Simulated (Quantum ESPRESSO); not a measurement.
**A self-consistent single point of KTaO₃ (Pm-3m, 5 atoms in the cell) with Quantum ESPRESSO**

Level of theory: PBE, PseudoDojo standard norm-conserving (PBE) pseudopotentials (plane waves; Quantum ESPRESSO).

This input was run:

```fortran
&control
 calculation = 'scf'
 prefix = 'KTaO3'
 outdir = './out'
 pseudo_dir = './'
 tprnfor = .true.
 tstress = .true.
/
&system
 ibrav = 0
 nat = 5
 ntyp = 3
 ecutwfc = 85
 occupations = 'fixed'
 nbnd = 22
/
&electrons
 conv_thr = 1.0e-11
/
ATOMIC_SPECIES
K     39.0983  K.upf
Ta   180.9479  Ta.upf
O     15.9990  O.upf
ATOMIC_POSITIONS angstrom
K     2.0383875000    2.0383875000    2.0383875000
Ta    0.0000000000    0.0000000000    0.0000000000
O     0.0000000000    2.0383875000    0.0000000000
O     2.0383875000    0.0000000000    0.0000000000
O     0.0000000000    0.0000000000    2.0383875000
K_POINTS automatic
6 6 6  0 0 0
CELL_PARAMETERS angstrom
   4.0767750000     0.0000000000     0.0000000000
   0.0000000000     4.0767750000     0.0000000000
   0.0000000000     0.0000000000     4.0767750000
```

Log, with long lists cut:

```
     Message from routine setup:
     using ibrav=0 with symmetry is DISCOURAGED, use correct ibrav instead
     G-vector sticks info
     --------------------
     sticks:   dense  smooth     PW     G-vecs:    dense   smooth      PW
     Sum        1605    1605    473                48489    48489    7521

     bravais-lattice index     =            0
     lattice parameter (alat)  =       7.7040  a.u.
     unit-cell volume          =     457.2428 (a.u.)^3
     number of atoms/cell      =            5
     number of atomic types    =            3
     number of electrons       =        40.00
     number of Kohn-Sham states=           22
     kinetic-energy cutoff     =      85.0000  Ry
     charge density cutoff     =     340.0000  Ry
     scf convergence threshold =      1.0E-11
     mixing beta               =       0.7000
     number of iterations used =            8  plain     mixing
     Exchange-correlation= PBE
                           (   1   4   3   4   0   0   0)

     crystal axes: (cart. coord. in units of alat)
               a(1) = (   1.000000   0.000000   0.000000 )
               a(2) = (   0.000000   1.000000   0.000000 )
               a(3) = (   0.000000   0.000000   1.000000 )

     reciprocal axes: (cart. coord. in units 2 pi/alat)
               b(1) = (  1.000000  0.000000  0.000000 )
               b(2) = (  0.000000  1.000000  0.000000 )
               b(3) = (  0.000000  0.000000  1.000000 )

     ./K.upf
     Pseudo is Norm-conserving + core correction, Zval =  9.0
     Using radial grid of 2222 points,  6 beta functions with:

     ./Ta.upf
     Pseudo is Norm-conserving + core correction, Zval = 13.0
     Using radial grid of 1450 points,  8 beta functions with:

     ./O.upf
     Pseudo is Norm-conserving + core correction, Zval =  6.0
     Using radial grid of  936 points,  5 beta functions with:

     atomic species   valence    mass     pseudopotential
     K                 9.00    39.09830     K ( 1.00)
     Ta               13.00   180.94790     Ta( 1.00)
     O                 6.00    15.99900     O ( 1.00)

     48 Sym. Ops., with inversion, found

   Cartesian axes

     site n.     atom                  positions (alat units)
         1        K      tau(   1) = (   0.5000000   0.5000000   0.5000000  )
         2        Ta     tau(   2) = (   0.0000000   0.0000000   0.0000000  )
         3        O      tau(   3) = (   0.0000000   0.5000000   0.0000000  )
         4        O      tau(   4) = (   0.5000000   0.0000000   0.0000000  )
         5        O      tau(   5) = (   0.0000000   0.0000000   0.5000000  )

     number of k points=    20
                       cart. coord. in units 2pi/alat
        k(    1) = (   0.0000000   0.0000000   0.0000000), wk =   0.0092593
        k(    2) = (   0.0000000   0.0000000   0.1666667), wk =   0.0555556
        k(    3) = (   0.0000000   0.0000000   0.3333333), wk =   0.0555556
   [... 17 lines left out ...]

     Dense  grid:    48489 G-vectors     FFT dimensions: (  45,  45,  45)

     Initial potential from superposition of free atoms

     starting charge      39.9798, renormalised to      40.0000

     Self-consistent Calculation

     iteration #  1     ecut=    85.00 Ry     beta= 0.70
     Davidson diagonalization with overlap
     ethr =  1.00E-02,  avg # of iterations =  1.9

     total energy              =    -289.09399038 Ry
     estimated scf accuracy    <       1.81884872 Ry

     iteration #  2     ecut=    85.00 Ry     beta= 0.70
     Davidson diagonalization with overlap
     ethr =  4.55E-03,  avg # of iterations =  5.0

     total energy              =    -288.87049912 Ry
     estimated scf accuracy    <       6.00908828 Ry

     iteration #  3     ecut=    85.00 Ry     beta= 0.70
     Davidson diagonalization with overlap
     ethr =  4.55E-03,  avg # of iterations =  4.4

     total energy              =    -290.04321028 Ry
     estimated scf accuracy    <       0.07682771 Ry

   [... 10 blocks of this kind left out ...]

     iteration # 14     ecut=    85.00 Ry     beta= 0.70
     Davidson diagonalization with overlap
     ethr =  3.50E-12,  avg # of iterations =  1.1

     total energy              =    -290.04132159 Ry
     estimated scf accuracy    <          4.7E-10 Ry

     iteration # 15     ecut=    85.00 Ry     beta= 0.70
     Davidson diagonalization with overlap
     ethr =  1.19E-12,  avg # of iterations =  3.8

     End of self-consistent calculation

          k = 0.0000 0.0000 0.0000 (  6031 PWs)   bands (ev):

   -60.0517 -26.4503 -26.4503 -26.4503 -19.4672  -9.3455  -8.6711  -8.6711
    -2.9989  -2.9989  -2.9989   5.4648   5.4648   5.4648   6.9413   6.9413
     6.9413   7.2453   7.2453   7.2453   9.9787   9.9787

          k = 0.0000 0.0000 0.1667 (  6059 PWs)   bands (ev):

   -60.0516 -26.4666 -26.4497 -26.4497 -19.4625  -9.2792  -8.6664  -8.5495
    -2.9912  -2.9912  -2.9725   4.8155   5.4541   5.4541   6.5617   6.5617
     6.6637   6.8372   7.1484   7.1484  10.0103  10.6949

   [... 18 blocks of this kind left out ...]

     highest occupied, lowest unoccupied level (ev):     7.8962    9.9787

!    total energy              =    -290.04132159 Ry
     estimated scf accuracy    <          5.8E-12 Ry

     The total energy is the sum of the following terms:
     one-electron contribution =     -78.51125543 Ry
     hartree contribution      =      58.77917360 Ry
     xc contribution           =     -67.44503288 Ry
     ewald contribution        =    -202.86420688 Ry

     convergence has been achieved in  15 iterations

     Forces acting on atoms (cartesian axes, Ry/au):

     atom    1 type  1   force =     0.00000000    0.00000000    0.00000000
   [... zero for the other atoms too ...]

     Total force =     0.000000     Total SCF correction =     0.000000

          total   stress  (Ry/bohr**3)                   (kbar)     P=      -74.54
  -0.00050671   0.00000000   0.00000000          -74.54        0.00        0.00
   0.00000000  -0.00050671   0.00000000            0.00      -74.54        0.00
   0.00000000   0.00000000  -0.00050671            0.00        0.00      -74.54

   JOB DONE.
```

The run converged in 15 iterations.

The starting cell comes from a database of computed structures (which also holds hypothetical and non-ambient phases and stackings), without a prior relaxation at this level. Its lattice was rescaled by a random factor within 2.5 % of one. Spin-orbit coupling is off. With a pressure of about -7 GPa the cell is away from its equilibrium volume at this level.

Cost on one core of a shared machine: roughly 60 s.
